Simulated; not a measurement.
**Functionals side by side, with their cost (level): SnO2 (P1, 6 atoms in the cell)**

```
CELL_PARAMETERS angstrom
      4.76482     0.00000     0.00000
      0.00000     4.76482     0.00000
      0.00000     0.00000     3.20750
ATOMIC_POSITIONS crystal
  Sn 0.49744 0.51793 0.49883
  Sn 0.98017 0.99770 0.99525
  O  0.21360 0.80517 0.51179
  O  0.81672 0.18370 0.48515
  O  0.68703 0.68424 0.01712
  O  0.30505 0.31126 0.99186
```

Program: an electronic-structure code, default PAW files made with PBE; each row names its functional.

Base settings: basis.ecutwfc = 420 eV; kpoints.mp_grid.grid = 3 3 4; hamiltonian.xc = pbe0; hamiltonian.pseudopotentials = {kind: paw} (the program's default PAW files); scf.occupations.method = fixed.

Differences are taken from PBE0, a reference of convenience: it is no measurement, and no ranking of the functionals follows.

Core times come from one kind of shared machine and are given to one figure; runs under 30 s give none.

The starting cell comes from a database of computed structures (which also holds hypothetical and non-ambient phases and stackings), without a prior relaxation at this level. Its atoms were displaced at random from the sites of space group no. 136. In the base run, forces exceed 1 eV/Å. The program's pressure includes its estimate of the finite-basis (Pulay) stress.

```csv
level,gap on the mesh less reference (eV),pressure less reference (GPa),largest difference in the force on any atom (eV/Å),core time / reference (rough)
PBEsol,-2.521,2.91,0.146,–
HSE06,-0.724,0.11,0.006,1.0
PBE0,0.000,0.00,0.000,1
```

Keys are those of the program.
